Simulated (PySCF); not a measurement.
Gas-phase reaction: 3 GeH2F2 → 2 GeHF3 + GeH3 + H

Energies from PySCF, thermal terms from the rigid-rotor harmonic-oscillator model, ideal gas at 1 bar. † marks an energy on the PBE0/def2-TZVP geometry and frequencies; other levels use their own. CCSD(T) freezes the core. 6-31G* has spherical d functions here. Open shells (unrestricted): GeH3 (multiplicity 2), H (multiplicity 2); the rest are closed-shell singlets. B3LYP is the form with VWN-RPA correlation. Ge: all electrons, no relativistic terms. GeH2F2, GeHF3, GeH3: computed as isolated molecules; such fragments, hydroxides, amides, oligomers or adducts are transient or little studied in the gas. CCSD(T) isn't extrapolated to the basis-set limit; its ΔH°(298 K) is 319.6 kJ in def2-SVP and 332.7 kJ in def2-TZVPP. The harmonic model lacks anharmonicity and excited electronic states, which grow with temperature; levels with a mode under 35 cm⁻¹ are left out.

```json
[
 {"level": "B3LYP/6-31G*", "ΔE electronic, kJ": "347", "ΔH°(298 K), kJ": "326", "ΔS°(298 K), J/K": "103", "ΔG°(1400 K), kJ": "168"},
 {"level": "B3LYP/def2-TZVP†", "ΔE electronic, kJ": "362", "ΔH°(298 K), kJ": "341", "ΔS°(298 K), J/K": "102", "ΔG°(1400 K), kJ": "184"},
 {"level": "CCSD(T)/def2-SVP†", "ΔE electronic, kJ": "340", "ΔH°(298 K), kJ": "320", "ΔS°(298 K), J/K": "102", "ΔG°(1400 K), kJ": "163"},
 {"level": "CCSD(T)/def2-TZVPP†", "ΔE electronic, kJ": "354", "ΔH°(298 K), kJ": "333", "ΔS°(298 K), J/K": "102", "ΔG°(1400 K), kJ": "176"},
 {"level": "M06-2X/def2-TZVP†", "ΔE electronic, kJ": "345", "ΔH°(298 K), kJ": "324", "ΔS°(298 K), J/K": "102", "ΔG°(1400 K), kJ": "168"},
 {"level": "PBE/def2-SVP", "ΔE electronic, kJ": "344", "ΔH°(298 K), kJ": "323", "ΔS°(298 K), J/K": "103", "ΔG°(1400 K), kJ": "165"},
 {"level": "PBE0/def2-TZVP", "ΔE electronic, kJ": "346", "ΔH°(298 K), kJ": "325", "ΔS°(298 K), J/K": "102", "ΔG°(1400 K), kJ": "169"},
 {"level": "LDA/def2-TZVP†", "ΔE electronic, kJ": "380", "ΔH°(298 K), kJ": "359", "ΔS°(298 K), J/K": "102", "ΔG°(1400 K), kJ": "203"}
]
```
ΔH° is lowest at CCSD(T)/def2-SVP† and highest at LDA/def2-TZVP†. No reference value is set beside these.
